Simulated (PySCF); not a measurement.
CH4GeO2, SMILES O=[CH][GeH2][OH]. Geometry optimised at B3LYP-D3(BJ)/def2-SVP. The structure was generated by enumeration, and PubChem lists no compound with its InChIKey, so it may never have been made. Other conformers were not sampled.

Computed equilibrium geometry at B3LYP-D3(BJ)/def2-SVP (PySCF confirms it by a frequency run) as bond lengths and angles (one conformer of several):
Atoms: O1 C2 Ge3 O4 H5 H6 H7 H8. Bond lengths (Å): O1–C2 1.205, C2–Ge3 2.015, C2–H5 1.128, Ge3–O4 1.793, Ge3–H6 1.537, Ge3–H7 1.545, O4–H8 0.966. Angles (°): O1–C2–Ge3 120.7, O1–C2–H5 121.1, Ge3–C2–H5 118.2, C2–Ge3–O4 110.2, C2–Ge3–H6 109.3, C2–Ge3–H7 108.8, O4–Ge3–H6 105.1, O4–Ge3–H7 111.4, H6–Ge3–H7 112.0, Ge3–O4–H8 113.4.
Charge 0, spin multiplicity 1.
